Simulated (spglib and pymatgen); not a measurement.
RbSn2(PO4)3: one structure

An unreduced description of a crystal follows.

```yaml
crystal:
  lattice:
    - [-23.06123, -1.35737, 6.90481]
    - [16.71375, 1.47721, -0.01663]
    - [1.64384, 4.98982, 6.47113]
  atoms:
    - { symbol: O, position: [0.23924, 0.88824, 0.84006] }
    - { symbol: O, position: [0.09064, 0.92690, 0.05999] }
    - { symbol: O, position: [0.81871, 0.01900, 0.62283] }
    - { symbol: O, position: [0.48451, 0.75614, 0.36423] }
    - { symbol: O, position: [0.40701, 0.94000, 0.03953] }
    - { symbol: O, position: [0.23691, 0.14630, 0.27776] }
    - { symbol: O, position: [0.35451, 0.71260, 0.24413] }
    - { symbol: O, position: [0.45881, 0.63014, 0.66813] }
    - { symbol: O, position: [0.56414, 0.78814, 0.93419] }
    - { symbol: O, position: [0.15244, 0.70914, 0.35089] }
    - { symbol: O, position: [0.88051, 0.80124, 0.91373] }
    - { symbol: O, position: [0.61664, 0.01554, 0.72959] }
    - { symbol: O, position: [0.48664, 0.97200, 0.60949] }
    - { symbol: O, position: [0.73191, 0.83990, 0.13366] }
    - { symbol: O, position: [0.10211, 0.24374, 0.84993] }
    - { symbol: O, position: [0.94564, 0.44784, 0.75629] }
    - { symbol: O, position: [0.86904, 0.48440, 0.12379] }
    - { symbol: O, position: [0.73424, 0.58184, 0.69596] }
    - { symbol: O, position: [0.51234, 0.09800, 0.30559] }
    - { symbol: O, position: [0.14981, 0.05420, 0.61546] }
    - { symbol: O, position: [0.82824, 0.83294, 0.38106] }
    - { symbol: O, position: [0.14291, 0.89520, 0.59266] }
    - { symbol: O, position: [0.82134, 0.67394, 0.35826] }
    - { symbol: O, position: [0.02551, 0.28030, 0.21743] }
    - { symbol: P, position: [0.81434, 0.23154, 0.69619] }
    - { symbol: P, position: [0.23301, 0.35954, 0.70073] }
    - { symbol: P, position: [0.15681, 0.49660, 0.27753] }
    - { symbol: P, position: [0.31041, 0.22700, 0.41006] }
    - { symbol: P, position: [0.73814, 0.36860, 0.27299] }
    - { symbol: P, position: [0.66074, 0.50114, 0.56366] }
    - { symbol: Rb, position: [0.48558, 0.36407, 0.98686] }
    - { symbol: Rb, position: [0.98558, 0.36407, 0.98686] }
    - { symbol: Sn, position: [0.64107, 0.36407, 0.98686] }
    - { symbol: Sn, position: [0.33009, 0.36407, 0.98686] }
    - { symbol: Sn, position: [0.13490, 0.36407, 0.98686] }
    - { symbol: Sn, position: [0.83626, 0.36407, 0.98686] }
```

Q: Reduce this cell to its standard setting and name the space group.

A: Trigonal, point group -3, Pearson symbol hR36; the primitive cell holds 36 atoms. Sites, in one of the equivalent choices of origin:

Space group R-3, hexagonal axes (No. 148); a = 8.335 Å, b = 8.335 Å, c = 24.111 Å, α = 90.00°, β = 90.00°, γ = 120.00°

| atom | site | symmetry | x | y | z |
|---|---|---|---|---|---|
| Rb | 3b | -3. | 0.0000 | 0.0000 | 0.5000 |
| Rb | 3a | -3. | 0.0000 | 0.0000 | 0.0000 |
| Sn | 6c | 3. | 0.0000 | 0.0000 | 0.3507 |
| Sn | 6c | 3. | 0.0000 | 0.0000 | 0.1555 |
| P | 18f | 1 | 0.2892 | 0.0015 | 0.2495 |
| O | 18f | 1 | 0.2183 | 0.1457 | 0.1035 |
| O | 18f | 1 | 0.2172 | 0.0401 | 0.3032 |
| O | 18f | 1 | 0.2026 | 0.1747 | 0.4042 |
| O | 18f | 1 | 0.0887 | 0.2300 | 0.2041 |

Structure: Materials Project mp-1179711, relaxed with DFT. Analysis: spglib and pymatgen, 0.01 Å.
